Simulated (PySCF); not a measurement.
Gas-phase reaction: B₂O₃ + B(OH)₃ = (HBO₂)₃

Energies from PySCF (xtb for GFN2), thermal terms from the rigid-rotor harmonic-oscillator model, ideal gas at 1 bar. S°(298 K) at PBE0/def2-TZVP differs from the NASA 1993 table for (HBO₂)₃ (+10 J/mol/K); whether the harmonic model or the table's entry is off was not settled. † marks an energy on the PBE0/def2-TZVP geometry and frequencies; other levels use their own. CCSD(T) freezes the core. 6-31G* has spherical d functions here. All species are closed-shell singlets. B3LYP is the form with VWN-RPA correlation. CCSD(T) isn't extrapolated to the basis-set limit. The harmonic model lacks anharmonicity and excited electronic states, which grow with temperature; levels with a mode under 35 cm⁻¹ are left out. Internal rotation in B(OH)₃, (HBO₂)₃ is treated as a harmonic vibration of one conformer, which makes the entropy rough. Soft modes under 120 cm⁻¹ make the harmonic entropy rough for B₂O₃. Warning, point group unlike the PBE0 one: B₂O₃ (GFN2-xTB).

```
level               ΔE electronic, kJ  ΔH°(298 K), kJ  ΔS°(298 K), J/K  ΔG°(1400 K), kJ
------------------  -----------------  --------------  ---------------  ---------------
B3LYP/6-31G*                     -420            -408             -200             -133
CCSD(T)/def2-SVP†                -418            -406             -198             -134
GFN2-xTB                         -229            -225             -195               44
PBE0/def2-SVP†                   -458            -447             -198             -175
PBE0/def2-TZVP                   -435            -423             -198             -151
r2SCAN/def2-TZVP†                -435            -423             -198             -151
LDA/def2-TZVP†                   -482            -471             -198             -199
ωB97M-V/def2-TZVP†               -433            -421             -198             -149
```
ΔH° is lowest at LDA/def2-TZVP† and highest at GFN2-xTB. No reference value is set beside these.
